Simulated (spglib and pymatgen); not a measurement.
Space group P6₃/mmc (No. 194); a = 5.9644 Å, b = 5.9644 Å, c = 9.7350 Å, α = 90.00°, β = 90.00°, γ = 120.00°

```csv
atom,site,symmetry,x,y,z
Tm,4f,3m.,0.6667,0.3333,0.0641
Mg,6h,mm2,0.1716,0.3432,0.2500
Mg,2a,-3m.,0.0000,0.0000,0.0000
```

Task: Describe the stacking of atomic layers parallel to (100) and the surface mesh of an ideal cut.

Result: Surface mesh 5.964 Å × 9.735 Å, angle 90.0°, area 58.06 Å². The stacking repeats (up to a lateral shift) every 5.165 Å. Layers (atoms within 0.1 Å grouped), per mesh:

| layer | height (Å) | atoms | gap to next (Å) |
|---|---|---|---|
| 1 | 0.03 | Mg Tm2 | 0.85 |
| 2 | 0.89 | Mg2 | 0.89 |
| 3 | 1.77 | Mg2 | 0.89 |
| 4 | 2.66 | Mg2 | 0.85 |
| 5 | 3.51 | Tm2 Mg | 1.69 |

Structure: Materials Project mp-2214, relaxed with DFT. Analysis: spglib and pymatgen, 0.01 Å.
